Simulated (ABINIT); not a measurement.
Planning a run of ABINIT 10.8.3 on InP (F-43m). The input:

```
acell 3*1.0 Angstrom
rprim 
  -0.000000000000 2.934350000000 2.934350000000
  2.934350000000 -0.000000000000 2.934350000000
  2.934350000000 2.934350000000 -0.000000000000
ntypat 2
znucl 49 15
natom 2
typat 1 2
xred 
  0.000000000000 0.000000000000 0.000000000000
  0.250000000000 0.250000000000 0.250000000000
pp_dirpath "pseudos"
pseudos "In.upf, P.upf"
ecut 33
ngkpt 4 4 4
nshiftk 1
shiftk 0 0 0
kptopt 1
chksymbreak 0
istwfk *1
occopt 1
irdwfk 1
optdriver 3
nband 400
ecuteps 9.9
inclvkb 2
awtr 1
symchi 1
indata_prefix "in"
outdata_prefix "out"
tmpdata_prefix "tmp"
```

```sh
OMP_NUM_THREADS=1 mpirun -n 4 abinit run.abi > log
```

Question: Estimate wall time and host memory on 4 MPI ranks of Arm Neoverse V1, shared host.

It took 4.8 min; on shared hardware allow 2.4 min to 9.6 min. Peak host memory was 2.4 GiB.

[Paths, hosts, dates, memory and timing lines, banners, echoed tables and standing remarks are left out of the program output.]

[Logs are printed without paths, hosts, clocks, repeated set-up lines and the standing remarks that a program may print on its own settings, such as how far it seeks lower states.]

[Runs of the session that timed out or met a known fault of the program may be left out.]

[Hosts, paths, dates, database ids (printed as entryN), source tags and the programs' standing remarks are cut or masked in the printed files.]

[G0W0 gaps are taken among the corrected bands and points alone; a level outside them can change the order at an edge.]

[Where the unnamed code stands beside ABINIT at settings called matched, ABINIT's density can come from a denser mesh and the files from another edition; pairs whose starting gaps differed by over 0.03 eV were left out, so agreement reads better than it is.]
